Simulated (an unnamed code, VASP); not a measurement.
# SnTe2: VASP beside the unnamed code

One calculation is typed for both programs; each brings its own data sets. How far apart do they land? The cell is generated by rule, not measured, and may not be a known phase. The cell is taken from a series of runs on this material, whose earlier steps may have relaxed, scaled, displaced or heated it; both programs get it as it stands.

Calculated with the unnamed code; plane waves, with VASP 6.6.1 beside it; PBE.

The structure was built from a prototype and need not be the compound's stable phase.

## (1) Set-up

It takes space group P2/m (No. 10, monoclinic). Conventional cell: a = 9.981 Å, b = 4.424 Å, c = 9.981 Å, α = 90.00°, β = 90.00°, γ = 90.00°. Nearest to Sn lie 6 Te at 2.89 to 3.14 Å. Nearest to Sn lie 6 Te at 2.95 to 3.09 Å. Te has 3 Sn at 2.89 to 2.96 Å nearest. Nearest to Te lie 3 Sn at 2.98 to 3.14 Å. Nearest to Te lie 3 Sn at 2.95 to 2.98 Å. Te has 3 Sn at 2.99 to 3.09 Å nearest. Farther neighbours and most contacts between anions are not listed.

## (2) VASP: single point, PBE, pair 1

A single point takes one fixed geometry, so differences don't come from the geometry; what else differs is listed under the comparison.

Lines of VASP's logs that name or quote its potential files are left out.

File INCAR:

```
SYSTEM = SnTe2
PREC = Accurate
ENCUT = 500
EDIFF = 1E-06
NELM = 120
ISMEAR = 1
SIGMA = 0.2
LREAL = .FALSE.
ALGO = Normal
GGA = PE
NBANDS = 64
LORBIT = 11
LWAVE = .FALSE.
LCHARG = .FALSE.
ISIF = 2
LASPH = .TRUE.
GGA_COMPAT = .FALSE.
KPAR = 2
```

File POSCAR:

```
SnTe2
1.0
    0.0000000000      0.0000000000     -4.4240602484
   -7.0577214653     -7.0577214653      0.0000000000
   -7.0577214653      7.0577214653      0.0000000000
Sn Te
4 8
Direct
    0.0000000000      0.4860832851      0.4998564906
    0.0000000000      0.0139167149      0.0001435094
    0.5000000000      0.0002624623      0.4923906063
    0.5000000000      0.4997375377      0.0076093937
    0.0000000000      0.1967428503      0.5120466938
    0.0000000000      0.6991185306      0.9879533062
    0.0000000000      0.8008814694      0.5120466938
    0.0000000000      0.3032571497      0.9879533062
    0.5000000000      0.9779679685      0.1972812021
    0.5000000000      0.5220320315      0.6985801788
    0.5000000000      0.9779679685      0.8014198212
    0.5000000000      0.5220320315      0.3027187979
```

File KPOINTS:

```
Automatic mesh
0
Gamma
8 4 4
0 0 0
```

Potentials, in the order of the species: Sn_d and Te (PBE family, release 64).

Launch:

```sh
> mpirun -np 2 vasp_std
```

Numbers of over 12 decimals in the logs are rounded to 6 here.

The log of the run:

```text
[banner, memory and clock lines left out]
running    2 mpi-ranks, on    1 nodes
 distrk:  each k-point on    1 cores,    2 groups
 distr:  one band on    1 cores,    1 groups

 POSCAR found type information on POSCAR SnTe
 POSCAR found :  2 types and      12 ions
 LDA part: xc-table for (Slater+PW92), standard interpolation
 POSCAR, INCAR and KPOINTS ok, starting setup
 FFT: planning ... GRIDC
 FFT: planning ... GRID_SOFT
 FFT: planning ... GRID
 WAVECAR not read
 entering main loop
       N       E                     dE             d eps       ncg     rms          rms(c)
DAV:   1     0.945283191133E+03    0.94528E+03   -0.42344E+04  6400   0.162E+03
DAV:   2     0.113047119839E+03   -0.83224E+03   -0.80803E+03  6728   0.401E+02
DAV:   3    -0.298499274053E+02   -0.14290E+03   -0.13866E+03  7504   0.171E+02
DAV:   4    -0.397401357275E+02   -0.98902E+01   -0.96974E+01  7400   0.450E+01
DAV:   5    -0.401554116187E+02   -0.41528E+00   -0.41358E+00  9168   0.941E+00    0.111E+01
DAV:   6    -0.397115262650E+02    0.44389E+00   -0.10267E+00  7984   0.560E+00    0.788E+00
DAV:   7    -0.397152704384E+02   -0.37442E-02   -0.52254E-01  8056   0.253E+00    0.858E-01
DAV:   8    -0.396974886744E+02    0.17782E-01   -0.10568E-01  7800   0.160E+00    0.837E-01
DAV:   9    -0.396987653133E+02   -0.12766E-02   -0.98999E-03  8040   0.308E-01    0.348E-01
DAV:  10    -0.396992410660E+02   -0.47575E-03   -0.72178E-04  7992   0.980E-02    0.121E-01
DAV:  11    -0.396993225623E+02   -0.81496E-04   -0.23043E-04  7864   0.654E-02    0.257E-02
DAV:  12    -0.396993498361E+02   -0.27274E-04   -0.63459E-05  7056   0.272E-02    0.223E-02
DAV:  13    -0.396993554019E+02   -0.55658E-05   -0.13589E-05  6400   0.135E-02    0.409E-03
DAV:  14    -0.396993562251E+02   -0.82326E-06   -0.17284E-06  4872   0.454E-03
   1 F= -.39699356E+02 E0= -.39702905E+02  d E =0.106465E-01
```

Hardware: 2 MPI ranks of Intel Xeon 6975P-C (Granite Rapids), shared host.

OUTCAR, selected parts (step 2):

```text
ion  position               nearest neighbor table
   1  0.000  0.486  0.500-   5 2.89  12 2.98  12 2.98  10 2.99  10 2.99   7 3.14
   2  0.000  0.014  0.000-   8 2.89   9 2.98   9 2.98  11 2.99  11 2.99   6 3.14
   3  0.500  0.000  0.492-   9 2.95   5 2.96   5 2.96   7 2.98   7 2.98  11 3.09
   4  0.500  0.500  0.008-  12 2.95   8 2.96   8 2.96   6 2.98   6 2.98  10 3.09
   5  0.000  0.197  0.512-   1 2.89   3 2.96   3 2.96
   6  0.000  0.699  0.988-   4 2.98   4 2.98   2 3.14
   7  0.000  0.801  0.512-   3 2.98   3 2.98   1 3.14
   8  0.000  0.303  0.988-   2 2.89   4 2.96   4 2.96
   9  0.500  0.978  0.197-   3 2.95   2 2.98   2 2.98
  10  0.500  0.522  0.699-   1 2.99   1 2.99   4 3.09
  11  0.500  0.978  0.801-   2 2.99   2 2.99   3 3.09
  12  0.500  0.522  0.303-   4 2.95   1 2.98   1 2.98

  LATTYP: Found a simple tetragonal cell.
 ALAT       =     9.9811254157
 C/A-ratio  =     0.4432426269

 Subroutine GETGRP returns: Found  4 space group operations
 (whereof  2 operations were pure point group operations)

The static configuration has the point symmetry C_1h.
 The point group associated with its full space group is C_2h.

 Found     50 irreducible k-points:

   k-points           NKPTS =     50   k-points in BZ     NKDIM =     50   number of bands    NBANDS=     64

   dimension x,y,z NGX =    32 NGY =   80 NGZ =   80
   dimension x,y,z NGXF=    64 NGYF=  160 NGZF=  160

   ENCUT  =  500.0 eV  36.75 Ry    6.06 a.u.   8.07 18.20 18.20*2*pi/ulx,y,z

   NELECT =     104.0000    total number of electrons

 k-points in reciprocal lattice and weights: Automatic mesh
   0.00000000  0.00000000  0.00000000       0.008
   0.12500000  0.00000000  0.00000000       0.016
   0.25000000  0.00000000  0.00000000       0.016
   0.37500000  0.00000000  0.00000000       0.016
   0.50000000  0.00000000  0.00000000       0.008
   0.00000000  0.25000000  0.00000000       0.016
   0.00000000  0.00000000  0.25000000       0.016
   0.12500000  0.25000000  0.00000000       0.031
   0.12500000  0.00000000  0.25000000       0.031
[...]
0.37500000  0.50000000  0.50000000       0.016
   0.50000000  0.50000000  0.50000000       0.008

 average (electrostatic) potential at core
       1-102.8377       2-102.8377       3-102.8482       4-102.8482       5 -89.5327
       6 -89.7306       7 -89.7306       8 -89.5327       9 -89.5912      10 -89.6849
      11 -89.6849      12 -89.5912

 E-fermi :   4.4181

 k-point     1 :       0.0000    0.0000    0.0000
  band No.  band energies     occupation
    ...
     48       3.6692      2.00000
     49       3.7080      2.00001
     50       3.7423      2.00002
     51       4.1493      2.06720
     52       4.2903      1.87370
     53       4.5785      0.01885
     54       4.6961     -0.06428
     55       4.8629     -0.00727
     56       5.0487     -0.00008
     57       6.3614     -0.00000
    ...

 k-point     2 :       0.1250    0.0000    0.0000
  band No.  band energies     occupation
    ...
     48       3.9010      2.00157
     49       3.9817      2.00850
     50       4.2278      2.03876
     51       4.3048      1.80905
     52       4.3795      1.32048
     53       4.8059     -0.01938
     54       4.8991     -0.00350
     55       4.9580     -0.00091
     56       5.5263     -0.00000
     57       6.9203     -0.00000
    ...

 k-point     3 :       0.2500    0.0000    0.0000
  band No.  band energies     occupation
    ...
     47       3.7692      2.00004
     48       3.9535      2.00492
     49       4.0175      2.01584
     50       4.0700      2.03362
     51       4.0992      2.04664
     52       4.4819      0.48927
     53       4.5592      0.07648
     54       5.0304     -0.00013
     55       5.0489     -0.00008
     56       5.8774     -0.00000
    ...

  Total       -0.3847005     -0.3134287     -0.4602372      1.1537666      0.0000000      0.0000000
  in kB       -1.3984704     -1.1393820     -1.6730629      4.1941936      0.0000000      0.0000000
  external PRESSURE =      -1.4036384 kB  Pullay stress =       0.0000000 kB

  energy-cutoff  :      500.00
  volume of cell :      440.74
      direct lattice vectors                 reciprocal lattice vectors
     0.000000000  0.000000000 -4.424060248     0.000000000  0.000000000 -0.226036705
    -7.057721465 -7.057721465  0.000000000    -0.070844394 -0.070844394  0.000000000
    -7.057721465  7.057721465  0.000000000    -0.070844394  0.070844394  0.000000000

 POSITION                                       TOTAL-FORCE (eV/Angst)
 -----------------------------------------------------------------------------------
     -6.95849      0.09721      0.00000         0.034630      0.041364      0.000000
     -0.09923     -0.09721      0.00000        -0.034630     -0.041364      0.000000
     -3.47701      3.47330     -2.21203         0.067102     -0.019942      0.000000
     -3.58071     -3.47330     -2.21203        -0.067102      0.019942      0.000000
     -5.00244      2.22533      0.00000        -0.038103      0.194766      0.000000
    -11.90688      2.03852      0.00000         0.136517     -0.060964      0.000000
     -9.26628     -2.03852      0.00000        -0.136517      0.060964      0.000000
     -9.11300      4.83239      0.00000         0.038103     -0.194766      0.000000
     -8.29458     -5.50987     -2.21203         0.268462      0.114107      0.000000
     -8.61474      1.24603     -2.21203        -0.113946     -0.238812      0.000000
    -12.55842     -1.24603     -2.21203         0.113946      0.238812      0.000000
     -5.82086     -1.54785     -2.21203        -0.268462     -0.114107      0.000000
 -----------------------------------------------------------------------------------
    total drift:                               -0.000000      0.000000     -0.000000

  FREE ENERGIE OF THE ION-ELECTRON SYSTEM (eV)
  ---------------------------------------------------
  free  energy   TOTEN  =       -39.6993562251 eV

  energy  without entropy=      -39.7100027138  energy(sigma->0) =      -39.70290505

 total charge
# of ion       s       p       d       tot
------------------------------------------
    1        1.181   0.911  10.023  12.115
    2        1.181   0.911  10.023  12.115
    3        1.180   0.910  10.025  12.116
    4        1.180   0.910  10.025  12.116
    5        1.390   1.957   0.021   3.367
    6        1.402   1.893   0.021   3.316
    7        1.402   1.893   0.021   3.316
    8        1.390   1.957   0.021   3.367
    9        1.394   1.934   0.021   3.348
   10        1.401   1.900   0.021   3.321
   11        1.401   1.900   0.021   3.321
   12        1.394   1.934   0.021   3.348
--------------------------------------------------
tot         15.896  19.010  40.263  75.169

[... 3 further parts left out ...]
```

The run ends at a pressure of -0.14 GPa, with forces up to 0.29 eV/Å.

## (3) the unnamed code: single point, PBE, pair 1

The unnamed code runs on its default PAW (the set named soft_2) files.

The same cell, functional, mesh and smearing now go to the unnamed code, which takes its cutoff from its data sets.

File input.yaml:

```yaml
crystal:
  lattice:
    - [0.0, 0.0, -4.4240602484]
    - [-7.0577214653, -7.0577214653, 0.0]
    - [-7.0577214653, 7.0577214653, 0.0]
  atoms:
    - { symbol: Sn, position: [0.0, 0.4860832851, 0.4998564906] }
    - { symbol: Sn, position: [0.0, 1.0139167149, 1.0001435094] }
    - { symbol: Sn, position: [0.5, 1.0002624623, 0.4923906063] }
    - { symbol: Sn, position: [0.5, 0.4997375377, 0.0076093937] }
    - { symbol: Te, position: [0.0, 0.1967428503, 0.5120466938] }
    - { symbol: Te, position: [0.0, 0.6991185306, -0.0120466938] }
    - { symbol: Te, position: [0.0, 0.8008814694, 0.5120466938] }
    - { symbol: Te, position: [0.0, 0.3032571497, -0.0120466938] }
    - { symbol: Te, position: [0.5, -0.0220320315, 0.1972812021] }
    - { symbol: Te, position: [0.5, 0.5220320315, 0.6985801788] }
    - { symbol: Te, position: [0.5, -0.0220320315, 0.8014198212] }
    - { symbol: Te, position: [0.5, 0.5220320315, 0.3027187979] }
kpoints:
  mp_grid: { grid: [8, 4, 4] }
hamiltonian:
  xc: pbe
scf:
  occupations: { method: methfessel_paxton, width: 0.2 }
output:
  forces: true
  stress: true
  eigenvalues: true
```

Launch:

```sh
> dft run input.yaml --threads 4 --pin off --max-ram 14336MiB --backend cpu --events-out ev --progress --plain --runs-dir out
```

The log of the run:

```text
Engine: dft, aarch64-unknown-linux-gnu
Pseudopotentials: kind: paw
Pseudopotential: Sn, paw, valence charge 14, recommended cutoff 420 eV (normal), Sn.paw
Pseudopotential: Te, paw, valence charge 16, recommended cutoff 420 eV (normal), Te.paw
Functional definition: PBE
  parameter kappa = 0.804
  parameter beta = 0.066725
  exchange = pbe_x(kappa = kappa, mu = beta*pi^2/3)
  correlation = pbe_c(beta = beta)
Crystal: 12 atoms, lattice volume = 440.738 Å³
Basis set: ecut = 420 eV, 8627 PW (Γ), exchange–correlation on 60×144×144 points (8 copies of the dense FFT grid, shifted against one another)
Bands: 111, of which v1, the nominal top of the filled ones, is band 92 counted from 1 (91 counted from 0)
Symmetry: 4 space group operations
Space group: P2/m (ITA 10), of the structure as read, at distance tolerance 7.6e-5 Å
k-points: 50 of 128
Non-local potential: Sn, projectors of the file, l = 0: 2, l = 1: 2, l = 2: 2, l = 3: 2
Non-local potential: Te, projectors of the file, l = 0: 2, l = 1: 2, l = 2: 2, l = 3: 2
PAW form: soft (Blöchl's): semilocal exchange-correlation on the pseudo side does not see the compensation charge
PAW one-centre angular grid: Sn, 590 points (default); XC on 64 Gauss nodes
PAW one-centre angular grid: Te, 590 points (default); XC on 64 Gauss nodes
Initial density: superposition of atomic densities (neutral atoms: chi_scale 0, normalization atom), corrected by the library's trained network
Initial wavefunctions: pseudopotential atomic-orbital guess
Functional: x = pbe(κ = 0.804, μ = 0.219515), c = pbe(β = 0.066725)
SCF iter   1: F=—  HF=-79935.689954 eV  |F-HF|=—  |Δ(HF+E_count)|=         —  Δρ=2.25e-3  dr2=4.06e-2  ethr=1.77e-3  ⟨swp⟩=7.5  Hψ=21975  notcnv=0
preconditioner: auto → LDOS  [metal: Δε(μ)=0.007 eV  Ē_g=8.099 eV  σ=0.200 eV  W_gap=0.03  n_scr=94 (ndim 8)  ℏωp=14.2 eV  f_vac=0.079  D(μ)=7.19/eV (n_scr^D=38)  β→1.0]
SCF iter   2: F=—  HF=-79935.683798 eV  |F-HF|=—  |Δ(HF+E_count)|=   6.16e-3  S|Δr|=    0.00e0  Δρ=1.32e-3  dr2=9.46e-3  ethr=2.21e-5  ⟨swp⟩=2.0  Hψ=10818  notcnv=0
SCF iter   3: F=—  HF=-79935.681197 eV  |F-HF|=—  |Δ(HF+E_count)|=   2.60e-3  S|Δr|=    0.00e0  Δρ=4.16e-4  dr2=1.24e-3  ethr=5.14e-6  ⟨swp⟩=2.0  Hψ=9504  notcnv=0
SCF iter   4: F=—  HF=-79935.680936 eV  |F-HF|=—  |Δ(HF+E_count)|=   2.61e-4  S|Δr|=    0.00e0  Δρ=9.05e-5  dr2=3.74e-5  ethr=6.75e-7  ⟨swp⟩=2.0  Hψ=9200  notcnv=0
SCF iter   5: F=—  HF=-79935.680890 eV  |F-HF|=—  |Δ(HF+E_count)|=   4.65e-5  S|Δr|=    0.00e0  Δρ=2.58e-5  dr2=6.35e-6  ethr=2.03e-8  ⟨swp⟩=2.0  Hψ=9156  notcnv=0
SCF iter   6: F=—  HF=-79935.680891 eV  |F-HF|=—  |Δ(HF+E_count)|=   1.85e-6  S|Δr|=    0.00e0  Δρ=8.58e-6  dr2=4.16e-7  ethr=3.45e-9  ⟨swp⟩=2.0  Hψ=7705  notcnv=0
SCF iter   7: F=-79935.680892 eV  HF=-79935.680892 eV  |F-HF|=6.42e-9  |Δ(HF+E_count)|=   5.79e-8  S|Δr|=    0.00e0  Δρ=2.33e-6  dr2=3.34e-8  ethr=5.43e-11  ⟨swp⟩=12.0  Hψ=27760  notcnv=0
SCF 1 converged in 7 iterations: F = -79935.680892 eV  dr2 = 3.34e-8
  greatest PAW one-centre occupation: 0.998 electrons in one spin orbital (limit 2), on the Te atom at site 7 (counted from 0), in its partial waves of l = 2
SCF converged after 7 iterations
Stability not checked: this state was not tested for a lower state beside it, because cold or Methfessel-Paxton smearing, or corrected tetrahedra, fill the levels in a way that the test cannot read (fill_not_monotonic; see scf.lower_state_search)
Free energy (F): -79935.680892 eV
Harris-Foulkes:  -79935.680892 eV  (|F-HF|=6.42e-9)
Internal energy: -79935.691536 eV  (E = F + TS)
E sigma→0 (E₀):  -79935.683553 eV
Entropy (-TS):   0.010645 eV (0.887 meV/atom)
Fermi energy:    6.832988 eV
--- Per-component energies (eV) ---
  E_band       = -2815.394176
  E_kinetic    = 2182.290631
  E_local      = -16266.662102  (includes V_loc(G=0)·N_el)
  E_nonlocal   = -2609.179990
  E_hartree    = 9777.834817
  E_xc         = -2516.066215
  E_vxc        = -1206.182610  (∫ρ·V_xc dr)
  E_paw        = -53850.627846  (= ΣΔE_a)
  E_vpaw       = -4471.324100  (= ΣTr[D̂ρ^β])
  E_aug_tail   = -0.001467  (compensation charges beyond the density's cutoff)
  E_ewald      = -16653.279364
  E_smearing   = 0.010645  (= −TS)
  E_closure    = -0.000000  (closes the sum)
  Σ components = -79935.680892   (vs F -79935.680892, Δ=0.00e0)
--- Forces (eV/Å), atoms counted from 1 ---
  atom   1  Sn     0.03971526     0.04467045     0.00000000
  atom   2  Sn    -0.03971526    -0.04467045     0.00000000
  atom   3  Sn     0.06858048    -0.02370516     0.00000000
  atom   4  Sn    -0.06858048     0.02370516     0.00000000
  atom   5  Te    -0.03934597     0.19664214     0.00000000
  atom   6  Te     0.13985772    -0.05821849     0.00000000
  atom   7  Te    -0.13985772     0.05821849     0.00000000
  atom   8  Te     0.03934597    -0.19664214     0.00000000
  atom   9  Te     0.27164489     0.11496481     0.00000000
  atom  10  Te    -0.11249375    -0.24202259     0.00000000
  atom  11  Te     0.11249375     0.24202259     0.00000000
  atom  12  Te    -0.27164489    -0.11496481     0.00000000
  max |Σ_I F_I| component: 2.78e-17 eV/Å
--- Stress (GPa, compression-positive) ---
       -0.126074       0.420559       0.000000
        0.420559      -0.099858       0.000000
        0.000000       0.000000      -0.162405
  P = ⅓ Tr σ = -0.1294 GPa (-1.294 kbar)
--- Band table (eV; the first three rows and the last of 50) ---
  k-point 0: bands = [... 88 lower, 6.1207, 6.1552, 6.5614, 6.7037, 6.9943, 7.1125, 7.2769, 7.4638, ... 15 higher]
  k-point 1: bands = [... 88 lower, 6.2574, 6.2937, 6.5158, 6.6359, 6.8926, 7.1013, 7.2608, 7.4308, ... 15 higher]
  k-point 2: bands = [... 88 lower, 6.3546, 6.3736, 6.3863, 6.5901, 6.8740, 7.1088, 7.1818, 7.3578, ... 15 higher]
  k-point 49: bands = [... 88 lower, 6.3555, 6.3818, 6.4372, 6.4693, 7.7137, 7.7300, 7.7357, 7.7516, ... 15 higher]
```

The job ended after 31 s (4 threads of Arm Neoverse V2, shared host; peak memory 2.2 GiB).

The run ends at a pressure of -0.13 GPa, with forces up to 0.29 eV/Å.

## (4) Comparison

Known differences besides the potentials themselves: the data sets hold 184 valence electrons in the unnamed code (on its default PAW (the set named soft_2) files) and 104 in VASP; the cutoff is 420 eV in the unnamed code and 500 eV in VASP. Total energies have different zeros and are not compared.

Both answers:

```
      quantity  unnamed  VASP  difference
pressure (GPa)   -0.13  -0.14       +0.01
```

Forces on 9 of the 12 atoms, those with the largest forces and the largest differences (eV/Å; atoms numbered as in POSCAR):

```
atom        unnamed x, y, z           VASP x, y, z
 Sn1    0.040, 0.045, 0.000    0.035, 0.041, 0.000
 Sn2  -0.040, -0.045, 0.000  -0.035, -0.041, 0.000
 Te5   -0.039, 0.197, 0.000   -0.038, 0.195, 0.000
 Te7   -0.140, 0.058, 0.000   -0.137, 0.061, 0.000
 Te8   0.039, -0.197, 0.000   0.038, -0.195, 0.000
 Te9    0.272, 0.115, 0.000    0.268, 0.114, 0.000
Te10  -0.112, -0.242, 0.000  -0.114, -0.239, 0.000
Te11    0.112, 0.242, 0.000    0.114, 0.239, 0.000
Te12  -0.272, -0.115, 0.000  -0.268, -0.114, 0.000
```

The forces differ by 2.4 meV/Å r.m.s., which is 2.1 % of the r.m.s. force of 0.112 eV/Å (both taken over all components).

(Part 1 of 2 ends here.)

[Lines on the potential files, build, host, timing and source positions are cut from VASP's logs without a mark.]

[Logs are printed without paths, hosts, clocks, repeated set-up lines and the standing remarks that a program may print on its own settings, such as how far it seeks lower states.]

[Hosts, paths, dates, database ids (printed as entryN), source tags and the programs' standing remarks are cut or masked in the printed files.]

[VASP runs that did not converge can be left out without a line of their own.]
